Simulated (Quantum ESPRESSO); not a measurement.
Input and output of a self-consistent single point for FePt (P1, 2 atoms in the cell) (Quantum ESPRESSO).

Level of theory: PBE, PSlibrary ultrasoft (PBE) pseudopotentials (plane waves; Quantum ESPRESSO).

The change in words: atoms moved at random. Reference geometry:
```
FePt
1.0
    2.72000     0.00000     0.00000
    0.00000     2.72000     0.00000
    0.00000     0.00000     3.71000
Fe Pt
1 1
Direct
  0.00000   0.00000   0.00000
  0.50000   0.50000   0.50000
```
Moments meant for the start (each program seeds them in its own way; μB, in the order of the atoms Fe Pt): 3.0 0.0.

Reference input (self-consistent single point, DFT, PBE, plane waves, PSlibrary ultrasoft (PBE) pseudopotentials): ecutwfc = 55 Ry; ecutrho = 550 Ry; occupations = smearing; smearing = gaussian; degauss = 0.0073499 Ry; nspin = 2; potentials = {Fe: Fe.pbe-n-rrkjus_psl.1.0.0.UPF, Pt: Pt.pbe-n-rrkjus_psl.1.0.0.UPF}; K_POINTS = automatic 9 9 7 0 0 0; conv_thr = 1e-10 Ry; mixing_beta = 0.3. This run's input differs from it in these lines:

```diff
@@ -9,5 +9,3 @@
 &SYSTEM
-    ibrav = 6,
-    A = 2.7200000000,
-    C = 3.7100000000,
+    ibrav = 0,
     nat = 2,
@@ -30,6 +28,10 @@
 ATOMIC_POSITIONS {crystal}
-Fe    0.0000000000    0.0000000000    0.0000000000
-Pt    0.5000000000    0.5000000000    0.5000000000
+Fe    0.0033570000   -0.0050140000    0.0144850000
+Pt    0.4966430000    0.5050140000    0.4855150000
 K_POINTS {automatic}
 9 9 7  0 0 0
+CELL_PARAMETERS {angstrom}
+   2.7200000000     0.0000000000     0.0000000000
+   0.0000000000     2.7200000000     0.0000000000
+   0.0000000000     0.0000000000     3.7100000000
```

Log, with long lists cut:

```
     Self-consistent Calculation

     iteration #  1     ecut=    55.00 Ry     beta= 0.30

     total energy              =    -126.37348464 Ry
     estimated scf accuracy    <       0.61180108 Ry

     total magnetization       =     2.21 Bohr mag/cell
     absolute magnetization    =     2.22 Bohr mag/cell

     iteration #  2     ecut=    55.00 Ry     beta= 0.30

     total energy              =    -126.45721413 Ry
     estimated scf accuracy    <       1.90433803 Ry

     total magnetization       =     2.70 Bohr mag/cell
     absolute magnetization    =     2.72 Bohr mag/cell

     iteration #  3     ecut=    55.00 Ry     beta= 0.30

   [... lines left out ...]
     absolute magnetization    =     3.04 Bohr mag/cell

   [... 12 blocks of this kind left out ...]

     iteration # 16     ecut=    55.00 Ry     beta= 0.30

     total energy              =    -126.62141347 Ry
     estimated scf accuracy    <          3.1E-10 Ry

     total magnetization       =     3.26 Bohr mag/cell
     absolute magnetization    =     3.44 Bohr mag/cell

     iteration # 17     ecut=    55.00 Ry     beta= 0.30

     Magnetic moment per site  (integrated on atomic sphere of radius R)
     atom   1 (R=0.390)  charge=  6.5456  magn=  2.9373
     atom   2 (R=0.390)  charge=  7.5054  magn=  0.3819
     End of self-consistent calculation

     Number of k-points >= 100: set verbosity='high' to print the bands.

     the Fermi energy is    15.4575 ev

!    total energy              =    -126.62141347 Ry
     estimated scf accuracy    <          2.7E-11 Ry
     smearing contrib. (-TS)   =      -0.00047375 Ry
     internal energy E=F+TS    =    -126.62093972 Ry

     total magnetization       =     3.26 Bohr mag/cell
     absolute magnetization    =     3.44 Bohr mag/cell

     convergence has been achieved in  17 iterations

     Forces acting on atoms (cartesian axes, Ry/au):

     atom    1 type  1   force =    -0.00342587    0.00511526   -0.04074471
     atom    2 type  2   force =     0.00342587   -0.00511526    0.04074471

     Total force =     0.058276     Total SCF correction =     0.000005

          total   stress  (Ry/bohr**3)                   (kbar)     P=       71.62
   0.00044177  -0.00000272   0.00002517           64.99       -0.40        3.70
  -0.00000272   0.00044137  -0.00003756           -0.40       64.93       -5.52
   0.00002517  -0.00003756   0.00057738            3.70       -5.52       84.94

   JOB DONE.
```

The run converged in 17 iterations. Against the reference run the free energy rises by 29.2 meV/atom, the pressure goes from 5.88 to 7.16 GPa, the largest force goes from 0.000 to 1.059 eV/Å and the size of the net moment hardly changes (1.64 to 1.63 μB/atom).

The starting cell has typed, rounded lattice constants, without a prior relaxation at this level. For this run, on top of that: atoms moved at random. The magnetic order is the one reached from the typed start; others were not searched systematically. With a pressure of about 7 GPa the cell is away from its equilibrium volume at this level. Forces in this geometry exceed 1 eV/Å.

Cost on one core of a shared machine: roughly 4 min.
